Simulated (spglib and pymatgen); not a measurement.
Space group Pbcm (No. 57); a = 5.710 Å, b = 7.871 Å, c = 5.578 Å, α = β = γ = 90.00°

```csv
atom,site,symmetry,x,y,z
Ca,4d,..m,0.6367,0.0997,0.2500
Al,4c,2..,0.1041,0.2500,0.0000
Pd,4d,..m,0.1270,0.9761,0.2500
```

Task: Which lines does a powder of this crystal give with Cu Kα radiation (λ = 1.54184 Å)?

Result: Simulated powder pattern, Cu Kα, λ = 1.54184 Å (kinematic, ideal powder, no thermal factors, no anomalous dispersion; the 30 strongest lines at most, above 1 %, up to 2θ = 90°):

```
2θ (°)  d (Å)  I/Imax (%)    hkl
------  -----  ----------  -----
15.52   5.710          55  (100)
22.59   3.935          38  (020)
25.02   3.559          38  (111)
27.53   3.240          10  (120)
31.94   2.802          18  (121)
32.09   2.789          29  (002)
37.17   2.419         100  (211)
37.67   2.388          10  (112)
37.73   2.384          16  (130)
39.61   2.276          43  (022)
41.18   2.192          24  (131)
42.78   2.114          24  (122)
46.13   1.968         4.6  (040)
48.96   1.860          12  (140)
49.96   1.825          15  (231)
51.80   1.765         6.4  (141)
52.08   1.756         5.6  (311)
53.09   1.725         4.6  (113)
56.15   1.638         4.5  (321)
59.75   1.548         4.5  (142)
60.58   1.528          22  (213)
62.55   1.485         5.4  (331)
63.45   1.466         6.1  (133)
63.53   1.464         7.3  (151)
63.74   1.460         5.5  (322)
65.37   1.428         6.4  (400)
67.12   1.394         6.3  (004)
70.26   1.340         5.2  (233)
77.19   1.236         5.4  (252)
79.21   1.209         9.7  (422)
```

Coordinates from mp-571039 of the Materials Project (computed, not measured). Worked out with spglib and pymatgen to 0.01 Å.
